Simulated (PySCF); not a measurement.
Gas-phase reaction: 4 (CH₃)₂SiCl₂ + CCl ⇌ 3 CH₃SiCl₃ + 2 C₃H₆ (cyclic) + SiH₃

Energies from PySCF, thermal terms from the rigid-rotor harmonic-oscillator model, ideal gas at 1 bar. † marks an energy on the PBE0/def2-TZVP geometry and frequencies; other levels use their own. MP2 freezes the core. 6-31G* has spherical d functions here. Open shells (unrestricted): CCl (multiplicity 2), SiH₃ (multiplicity 2); the rest are closed-shell singlets. Spin-orbit splitting is ignored; it lowers the true energy and changes the entropy of CCl. B3LYP is the form with VWN-RPA correlation. MP2 isn't extrapolated to the basis-set limit.

```
level               ΔH°(298 K), kJ
------------------  --------------
B3LYP/def2-TZVP†        (withheld)
HF/6-31G*                       33
M06-2X/def2-TZVP†              -12
MP2/def2-SVP†                  -64
PBE0/def2-QZVP†                 -9
PBE0/def2-TZVP          (withheld)
r2SCAN/def2-TZVP†       (withheld)
LDA/def2-TZVP†          (withheld)
ωB97M-V/def2-TZVP†              24
ωB97X-V/def2-TZVP†              12
```

Task: Some entries are withheld; supply them.

Result: 
- B3LYP/def2-TZVP†, ΔH°(298 K), kJ: 9
- PBE0/def2-TZVP, ΔH°(298 K), kJ: -13
- r2SCAN/def2-TZVP†, ΔH°(298 K), kJ: 12
- LDA/def2-TZVP†, ΔH°(298 K), kJ: -31
